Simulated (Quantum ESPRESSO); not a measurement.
# Worked example: self-consistent single point of CaB2C6 (P1, 9 atoms in the cell) in Quantum ESPRESSO

Computed with LDA (PZ), GBRV 1.5 ultrasoft (LDA) pseudopotentials (plane waves; Quantum ESPRESSO).

This input was run:

```fortran
&CONTROL
  calculation = 'scf'
  prefix = 'run'
  outdir = './tmp'
  pseudo_dir = './'
  tprnfor = .true.
  tstress = .true.
/
&SYSTEM
  ibrav = 0
  nat = 9
  ntyp = 3
  ecutwfc = 40
  ecutrho = 200
  occupations = 'smearing'
  smearing = 'gauss'
  degauss = 0.000734986
/
&ELECTRONS
  conv_thr = 1.0d-10
  mixing_beta = 0.7
/
ATOMIC_SPECIES
Ca    40.0780  ca_lda_v1.uspp.F.UPF
B     10.8100  b_lda_v1.4.uspp.F.UPF
C     12.0110  c_lda_v1.2.uspp.F.UPF
ATOMIC_POSITIONS {crystal}
Ca    0.9988350000    0.9959210000    0.0029230000
B     0.4302240000    0.9045480000    0.0856170000
B     0.9227120000    0.4278430000    0.5716530000
C     0.4220610000    0.4006360000    0.0854090000
C     0.9113590000    0.9090930000    0.6005960000
C     0.5642740000    0.5971780000    0.9172890000
C     0.0672050000    0.0928260000    0.4208250000
C     0.6093590000    0.0706200000    0.9001250000
C     0.0739110000    0.6012740000    0.4156210000
K_POINTS {automatic}
5 5 5  0 0 0
CELL_PARAMETERS {angstrom}
   0.0000000000     4.4620500000     4.5241850000
   2.5836100000     0.0000000000     4.5241850000
   2.5836100000     4.4620500000     0.0000000000
```

Log, with long lists cut:

```
     G-vector sticks info
     --------------------
     sticks:   dense  smooth     PW     G-vecs:    dense   smooth      PW
     Sum        1469    1183    351                33491    24081    3927

     bravais-lattice index     =            0
     lattice parameter (alat)  =      12.0080  a.u.
     unit-cell volume          =     703.9282 (a.u.)^3
     number of atoms/cell      =            9
     number of atomic types    =            3
     number of electrons       =        40.00
     number of Kohn-Sham states=           24
     kinetic-energy cutoff     =      40.0000  Ry
     charge density cutoff     =     200.0000  Ry
     scf convergence threshold =      1.0E-10
     mixing beta               =       0.7000
     number of iterations used =            8  plain     mixing
     Exchange-correlation= SLA  PZ   NOGX NOGC
                           (   1   1   0   0   0   0   0)

     crystal axes: (cart. coord. in units of alat)
               a(1) = (   0.000000   0.702201   0.711979 )
               a(2) = (   0.406587   0.000000   0.711979 )
               a(3) = (   0.406587   0.702201   0.000000 )

     reciprocal axes: (cart. coord. in units 2 pi/alat)
               b(1) = ( -1.229748  0.712047  0.702268 )
               b(2) = (  1.229748 -0.712047  0.702268 )
               b(3) = (  1.229748  0.712047 -0.702268 )

     ./ca_lda_v1.uspp.F.UPF
     Pseudo is Ultrasoft + core correction, Zval = 10.0
     Using radial grid of  845 points,  6 beta functions with:
     Q(r) pseudized with  8 coefficients,  rinner =    1.500   1.500   1.500
                                                       1.500   1.500

     ./b_lda_v1.4.uspp.F.UPF
     Pseudo is Ultrasoft + core correction, Zval =  3.0
     Using radial grid of  781 points,  4 beta functions with:
     Q(r) pseudized with  8 coefficients,  rinner =    1.100   1.100   1.100

     ./c_lda_v1.2.uspp.F.UPF
     Pseudo is Ultrasoft + core correction, Zval =  4.0
     Using radial grid of  721 points,  4 beta functions with:
     Q(r) pseudized with  8 coefficients,  rinner =    1.100   1.100   1.100

     atomic species   valence    mass     pseudopotential
     Ca               10.00    40.07800     Ca( 1.00)
     B                 3.00    10.81000     B ( 1.00)
     C                 4.00    12.01100     C ( 1.00)

     No symmetry found

   Cartesian axes

     site n.     atom                  positions (alat units)
         1        Ca     tau(   1) = (   0.4061173   0.7034352   1.4202244  )
         2        B      tau(   2) = (   0.4025885   0.3622239   0.9503297  )
         3        B      tau(   3) = (   0.4063824   1.0493442   0.9615668  )
         4        C      tau(   4) = (   0.1976197   0.3563458   0.5857430  )
         5        C      tau(   5) = (   0.6138204   1.0616959   1.2961236  )
         6        C      tau(   6) = (   0.6157630   1.0403546   0.8269295  )
         7        C      tau(   7) = (   0.2088440   0.3426950   0.1139387  )
         8        C      tau(   8) = (   0.3946926   1.0599608   0.4841308  )
         9        C      tau(   9) = (   0.4134566   0.3437497   0.4807176  )

     number of k points=    63  Gaussian smearing, width (Ry)=  0.0007
                       cart. coord. in units 2pi/alat
        k(    1) = (   0.0000000   0.0000000   0.0000000), wk =   0.0160000
        k(    2) = (   0.2459496   0.1424094  -0.1404536), wk =   0.0320000
        k(    3) = (   0.4918993   0.2848188  -0.2809072), wk =   0.0320000
   [... 60 lines left out ...]

     Dense  grid:    33491 G-vectors     FFT dimensions: (  60,  45,  45)

     Smooth grid:    24081 G-vectors     FFT dimensions: (  50,  40,  40)

     Initial potential from superposition of free atoms

     starting charge      39.9946, renormalised to      40.0000

     Self-consistent Calculation

     iteration #  1     ecut=    40.00 Ry     beta= 0.70
     Davidson diagonalization with overlap
     ethr =  1.00E-02,  avg # of iterations =  2.0

     total energy              =    -156.46491229 Ry
     estimated scf accuracy    <       1.44853033 Ry

     iteration #  2     ecut=    40.00 Ry     beta= 0.70
     Davidson diagonalization with overlap
     ethr =  3.62E-03,  avg # of iterations =  4.2

     total energy              =    -156.72363784 Ry
     estimated scf accuracy    <       0.49332501 Ry

     iteration #  3     ecut=    40.00 Ry     beta= 0.70
     Davidson diagonalization with overlap
     ethr =  1.23E-03,  avg # of iterations =  2.5

     total energy              =    -156.85543402 Ry
     estimated scf accuracy    <       0.06841245 Ry

   [... 8 blocks of this kind left out ...]

     iteration # 12     ecut=    40.00 Ry     beta= 0.70
     Davidson diagonalization with overlap
     ethr =  3.76E-12,  avg # of iterations =  2.7

     total energy              =    -156.87012191 Ry
     estimated scf accuracy    <          2.4E-10 Ry

     iteration # 13     ecut=    40.00 Ry     beta= 0.70
     Davidson diagonalization with overlap
     ethr =  6.12E-13,  avg # of iterations =  2.9

     End of self-consistent calculation

          k = 0.0000 0.0000 0.0000 (  2957 PWs)   bands (ev):

   -34.5543 -15.8761 -15.8662 -15.8619 -10.9190  -7.0348  -6.3128  -5.3881
    -4.3948  -3.5693  -1.8507   0.1079   0.7156   1.7706   2.6130   3.8639
     4.3900   4.8229   5.3376   6.1610   6.4754   6.9543   8.1067   8.9167

          k = 0.2459 0.1424-0.1405 (  3001 PWs)   bands (ev):

   -34.5541 -15.8860 -15.8718 -15.8629 -10.7115  -8.0047  -5.6981  -5.4357
    -4.4125  -3.0092  -1.0148   0.1087   0.2466   1.4329   2.5316   2.9842
     4.2086   4.6319   4.9926   5.3484   7.0617   7.5172   8.5497   9.2347

   [... 61 blocks of this kind left out ...]

     the Fermi energy is     6.3530 ev

!    total energy              =    -156.87012191 Ry
     estimated scf accuracy    <          2.9E-11 Ry
     smearing contrib. (-TS)   =      -0.00000000 Ry
     internal energy E=F+TS    =    -156.87012191 Ry

     The total energy is F=E-TS. E is the sum of the following terms:
     one-electron contribution =     -65.82312864 Ry
     hartree contribution      =      49.34940338 Ry
     xc contribution           =     -39.39124427 Ry
     ewald contribution        =    -101.00515237 Ry

     convergence has been achieved in  13 iterations

     Forces acting on atoms (cartesian axes, Ry/au):

     atom    1 type  1   force =     0.00381671    0.00318238    0.00769146
     atom    2 type  2   force =     0.08046173   -0.02683621   -0.02124489
     atom    3 type  2   force =     0.04202898   -0.03832470   -0.14618651
     atom    4 type  3   force =     0.05370609   -0.04432652    0.12407529
     atom    5 type  3   force =    -0.09854351   -0.05081757    0.20555383
     atom    6 type  3   force =    -0.10879320    0.05417538   -0.07067501
     atom    7 type  3   force =    -0.04722126    0.05067679   -0.01113096
     atom    8 type  3   force =     0.17776991    0.01316412   -0.11411646
     atom    9 type  3   force =    -0.10322545    0.03910633    0.02603325

     Total force =     0.435285     Total SCF correction =     0.000011

          total   stress  (Ry/bohr**3)                   (kbar)     P=      -50.80
  -0.00027215   0.00006451  -0.00000950          -40.03        9.49       -1.40
   0.00006451  -0.00033123   0.00008587            9.49      -48.73       12.63
  -0.00000950   0.00008587  -0.00043255           -1.40       12.63      -63.63

   JOB DONE.
```

The run converged in 13 iterations.

The starting cell comes from a database of computed structures (which also holds hypothetical and non-ambient phases and stackings), without a prior relaxation at this level. Its atoms were displaced at random from the sites of space group no. 42. With a pressure of about -5 GPa the cell is away from its equilibrium volume at this level. Forces in this geometry exceed 1 eV/Å.

Cost on one core of a shared machine: roughly 2 min.
